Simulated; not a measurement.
H₄BClO₂SSi (SMILES OB(O)S[SiH2]Cl), singlet, geometry from GFN2-xTB, atoms displaced at random by about 0.03 Å a coordinate; B3LYP/STO-3G, gradient.

The program was given this input:
Input for the program:
```yaml
crystal:
  periodic: [false, false, false]
  atoms:
    - {symbol: Si, position_ang: [1.21310073, -0.60566659, 0.37240454]}
    - {symbol: Cl, position_ang: [1.65980839, -0.22103733, -1.52322480]}
    - {symbol: S, position_ang: [-0.19001366, 0.68075593, 1.20752315]}
    - {symbol: B, position_ang: [-1.63545298, 0.31964340, 0.24779228]}
    - {symbol: O, position_ang: [-2.79935094, 0.90875865, 0.32020944]}
    - {symbol: O, position_ang: [-1.40657153, -0.72304204, -0.65186330]}
    - {symbol: H, position_ang: [0.78384636, -2.02628692, 0.51861191]}
    - {symbol: H, position_ang: [2.44808683, -0.34588240, 1.20512611]}
    - {symbol: H, position_ang: [-2.87765110, 1.59629266, 0.97783102]}
    - {symbol: H, position_ang: [-2.17574324, -1.01108070, -1.11060336]}
basis:
  gaussian:
    orbitals: STO-3G
hamiltonian:
  xc: b3lyp
output: {forces: true}
```

The log (banner, timings and long lists left out):

```
Functional definition: B3LYP
564 factors; integrals over basis functions are off by at most 4.5e-5 eV
mean field evaluation 1: about -35659.5353 eV, gradient 2.9e1 eV
mean field evaluation 2: about -35660.2323 eV, gradient 2.7e1 eV
mean field evaluation 4: about -35662.5080 eV, gradient 8.8e-1 eV
mean field evaluation 8: about -35662.4919 eV, gradient 2.9e-2 eV
mean field -35662.49193880 eV, -1310.5724058458 hartree, gradient 6.1e-5 eV, S^2 0.000000; 0 other end points of the search recorded, 0 dependent functions left out
the calculation of the forces begins
reference -35662.49215050 eV, -1310.5724136254 hartree; 36, 36 occupied and 10, 10 virtual orbitals, 564 factors
Total energy: -35662.49215050 eV, -1310.5724136254 hartree
Atom 0 at     1.213101    -0.605667     0.372405 Å, force     0.373288    -1.832694     3.995241 eV/Å
Atom 1 at     1.659808    -0.221037    -1.523225 Å, force     0.866185     0.577472    -3.327310 eV/Å
Atom 2 at    -0.190014     0.680756     1.207523 Å, force     0.199104     1.542079     1.418332 eV/Å
Atom 3 at    -1.635453     0.319643     0.247792 Å, force     2.671365    -2.612670    -1.302052 eV/Å
Atom 4 at    -2.799351     0.908759     0.320209 Å, force    -3.012148    -0.965079    -2.166876 eV/Å
Atom 5 at    -1.406572    -0.723042    -0.651863 Å, force     3.634883     1.555013     2.479606 eV/Å
Atom 6 at     0.783846    -2.026287     0.518612 Å, force     0.487568     0.845717    -0.234059 eV/Å
Atom 7 at     2.448087    -0.345882     1.205126 Å, force    -1.039856    -0.412259    -0.901010 eV/Å
Atom 8 at    -2.877651     1.596293     0.977831 Å, force    -0.168936     2.400700     2.296767 eV/Å
Atom 9 at    -2.175743    -1.011081    -1.110603 Å, force    -4.011454    -1.098279    -2.258640 eV/Å
Dipole moment:    -0.487591     0.008543     0.419024 e Å
```
